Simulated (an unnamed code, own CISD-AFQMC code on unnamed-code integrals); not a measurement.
HOS, SMILES `[O+]S` (excited triplet) (charge 1, multiplicity 3). This triplet is an excited state, 1.22 eV above the relaxed singlet at the level composite: frozen-core CCSD(T) with HF/cc-pV5Z and the correlation energy extrapolated as X^-3 from cc-pVQZ and cc-pV5Z, plus phaseless AFQMC minus CCSD(T) in cc-pVTZ // B3LYP-D3(BJ)/def2-TZVP (unnamed code), with a statistical error of ±0.02 eV.

Z-matrix (Å, degrees):
```
S
O 1 1.5264
H 1 1.3904 2 96.43
```
Charge +1, spin multiplicity 3.

Frozen-core energies in cc-pVDZ from the unnamed code at a geometry from B3LYP-D3(BJ)/def2-TZVP; the HF reference has <S^2> = 2.03 and the T1 diagnostic is 0.043.

```csv
level,energy (Ha)
HF,-472.56244
MP2,-472.82344
CCSD,-472.85725
```

**Question.** Estimate the energies of CCSD(T), CCSDT, CCSDT(Q), phaseless AFQMC, CISD trial (own CISD-AFQMC code on the unnamed code integrals; ±0.38 mHa) and CCSDTQ, and give each level's difference from CCSDTQ.

**Answer.** 
```
level                                                                             energy (Ha)  difference from CCSDTQ (mHa)
--------------------------------------------------------------------------------  -----------  ----------------------------
MP2                                                                                -472.82344                         45.25
CCSD                                                                               -472.85725                         11.44
CCSD(T)                                                                            -472.86645                          2.24
CCSDT                                                                              -472.86771                          0.98
CCSDT(Q)                                                                           -472.86880                         -0.11
phaseless AFQMC, CISD trial (own CISD-AFQMC code on the unnamed code integrals; ±0.38 mHa)   -472.86848                          0.21
CCSDTQ                                                                             -472.86869                          0.00
```
